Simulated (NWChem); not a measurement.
C2H4ClFSi; SMILES F/C(Cl)=C\[SiH3]

Computed with NWChem. Pople sets run with spherical d functions. Geometry: optimised at B3LYP/6-31G* (spherical d). B3LYP is NWChem's, with the RPA form of VWN correlation. Level: B3LYP/6-31G* with SMD (1 M gas to 1 M solution), gas-phase geometry. Reactions with the solvent are ignored.

Question: What does the run give for solvent water? Quantities: solvation free energy (kcal/mol); cavity-dispersion-structure term (kcal/mol); dipole in solution (D).

Answer: The solvation free energy (kcal/mol) is 2.9. The cavity-dispersion-structure term (kcal/mol) is 4.2. The dipole in solution (D) is 1.38.
